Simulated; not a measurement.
PBE against PBE0 for [Al(Me)2(OH2)]+, multiplicity 1. Each level is taken at its own relaxed geometries (where no basis is named, def2-TZVP; DFT functionals carry a dispersion term only where D3 is named).

The structure compared is the lowest at PBE0 among those that both levels reach and that pass the checks made (modes over 15 cm⁻¹, clear bonding, no singlet with degenerate open orbitals and, where defined, T1 under 0.022 for singlets or 0.03 for open shells and <S²> within 0.1 of the pure value). Its geometry at PBE0:

```xyz
12

Al     0.1036    -0.0866     0.0767
C      1.7406     0.0419    -0.9098
H      2.5254    -0.5482    -0.4299
H      2.0985     1.0745    -0.9711
H      1.6297    -0.3309    -1.9329
C     -0.8219    -0.8092     1.5904
H     -1.6714    -1.4303     1.2893
H     -1.2043    -0.0217     2.2474
H     -0.1533    -1.4360     2.1858
O     -1.1679     0.9753    -0.8651
H     -0.9886     1.4686    -1.6777
H     -2.0903     1.1029    -0.6030
```
Charge +1, spin multiplicity 1.

| quantity | PBE | PBE0 | PBE − PBE0 |
|---|---|---|---|
| mean C–Al bond (Å) | 1.927 | 1.916 | +0.011 |
| mean C–H bond (Å) | 1.101 | 1.094 | +0.007 |
| mean O–Al bond (Å) | 1.930 | 1.906 | +0.025 |
| mean O–H bond (Å) | 0.978 | 0.967 | +0.010 |
| highest mode (cm⁻¹) | 3706 | 3845 | -139 |
| harmonic zero-point energy (kcal/mol) | 58.98 | 60.81 | -1.83 |

The ab initio and DFT runs are restricted. Only some starts were tried; other isomers or loose complexes may lie lower. Modes are matched by rank, not by symmetry. 

PBE0 is itself an approximate functional, so these are differences between two approximations. Differences are taken before rounding.
Bonds are judged by distance (1.2 times the sum of covalent radii, 1.32 for bridging hydrogen, 1.5 where pieces are held stiffly; atoms across a flat four-ring of two O, N, S or halogen bridges, and doubly bridged s-block atoms, are not joined).
